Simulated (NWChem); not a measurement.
CH$_{3}$F$_{2}$GaO; SMILES [Ga]([F])([F])[O]C

```xyz
8

Ga     0.0144     0.3655    -0.0004
F      0.9186     1.8638     0.0006
F     -1.7439     0.4489    -0.0002
O      0.8537    -1.2014    -0.0002
C      0.1240    -2.4266    -0.0036
H      0.3913    -3.0148    -0.9084
H      0.4032    -3.0256     0.8905
H     -0.9793    -2.2878     0.0045
```
Atoms are numbered in this order, from 1.

Results from NWChem. Pople sets run with spherical d functions. Structure relaxed at the PBE-D3(BJ)/def2-SVP level. Vzz is the largest principal value of the second derivative of the potential at the nucleus (NWChem prints the opposite sign); η is the asymmetry. Non-relativistic.

| level | Vzz Ga1 (a.u.) | η Ga1 | Vzz O4 (a.u.) | η O4 |
|---|---|---|---|---|
| PBE0/6-31G* | 1.668 | 0.26 | 1.498 | 0.55 |
| PBE0/def2-SVP | ___ | 0.26 | ___ | 0.50 |
| Hartree-Fock/6-31G* | 1.996 | 0.29 | 1.587 | 0.50 |
| Hartree-Fock/cc-pVTZ | 2.583 | 0.28 | 1.654 | 0.44 |

### Question
Complete the blanks.

### Answer

- PBE0/def2-SVP, Vzz Ga1 (a.u.): 1.546
- PBE0/def2-SVP, Vzz O4 (a.u.): 1.546
